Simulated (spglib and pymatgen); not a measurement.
# CsPrS2 structure problem

This cell was written in a non-standard basis with a shifted origin.

```
CsPrS2
1.0
   -2.13370     1.23190     8.11857
   -2.13370     1.23190   -16.23713
    2.13370    -3.69569     0.00000
Cs Pr S
1 1 2
Cartesian
 -0.48473  -0.99421  -3.19303
 -2.61843   0.23769  -7.25231
 -0.48473  -0.99421   2.39368
 -0.48473  -0.99421  -8.77974
```

Problem. Find the space group, the conventional cell and the occupied Wyckoff positions.

Solution. Trigonal, point group -3m, Pearson symbol hR4; the primitive cell holds 4 atoms. Sites, in one of the equivalent choices of origin:

Space group R-3m, hexagonal axes (No. 166); a = b = 4.267 Å, c = 24.356 Å, α = β = 90.00°, γ = 120.00°

```json
[
 {"atom": "Cs", "site": "3a", "symmetry": "-3m", "x": "0.0000", "y": "0.0000", "z": "0.0000"},
 {"atom": "Pr", "site": "3b", "symmetry": "-3m", "x": "0.0000", "y": "0.0000", "z": "0.5000"},
 {"atom": "S", "site": "6c", "symmetry": "3m", "x": "0.0000", "y": "0.0000", "z": "0.2294"}
]
```

The structure is the DFT-relaxed one (GGA, GGA+U or r2SCAN) of Materials Project entry mp-9080. Worked out with spglib and pymatgen to 0.01 Å.
